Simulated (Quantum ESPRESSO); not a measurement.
# Quadrupole interaction in Ta2O5

```
Ta2O5
1.0
    3.84085     0.00000     0.00000
    0.00000    13.03732     0.00000
    0.00000     0.00000     3.87416
Ta O
4 10
Direct
  0.00000   0.14580   0.02271
  0.00000   0.85420   0.02271
  0.50000   0.35420   0.97729
  0.50000   0.64580   0.97729
  0.50000   0.18523   0.00206
  0.50000   0.81477   0.00206
  0.00000   0.31477   0.99794
  0.00000   0.68523   0.99794
  0.00000   0.85107   0.50765
  0.00000   0.14893   0.50765
  0.50000   0.64893   0.49235
  0.50000   0.35107   0.49235
  0.50000   0.50000   0.99500
  0.00000   0.00000   0.00500
```
The geometry is a computed Materials Project entry, not a measured one. It is Ta2O5 in Pmmn; whether this form has been observed was not checked. Stability against distortions was not tested. The run has no spin polarisation.

Computed: field gradients by a PBE PAW density (pw.x of a modified build of Quantum ESPRESSO, JTH datasets) with the all-electron reconstruction of Petrilli and co-workers, 22.5 Ha, k-mesh 6×2×6 through Γ.

```
site                      site symmetry  Vzz (10²¹ V/m²)   η_Q       ∣C_Q∣ (MHz)
------------------------  -------------  ---------------  ----  ----------------
Ta (atoms 1, 2, 3, 4)                 m           -35.26  0.12      2700 (¹⁸¹Ta)
O1 (atoms 5, 6, 7, 8)                 m            -5.41  0.46        3.35 (¹⁷O)
O2 (atoms 9, 10, 11, 12)              m        under 0.2     –  under 0.12 (¹⁷O)
O3 (atoms 13, 14)                   mm2            -4.66  0.07        2.88 (¹⁷O)
```

Quadrupole moments taken as inputs (sizes, barn, from the tables of PySCF and pymatgen): ¹⁸¹Ta 3.17, ¹⁷O 0.0256.

Convention: |Vzz| is the largest principal value, η_Q = (Vxx − Vyy)/Vzz, |C_Q| = |eQVzz/h|. Cores are frozen. Against all-electron runs on small test molecules, this scheme's |Vzz| missed by −2 to +6 % on O. Ta had no test against all-electron runs. Spin–orbit coupling is left out, a limit on Ta.
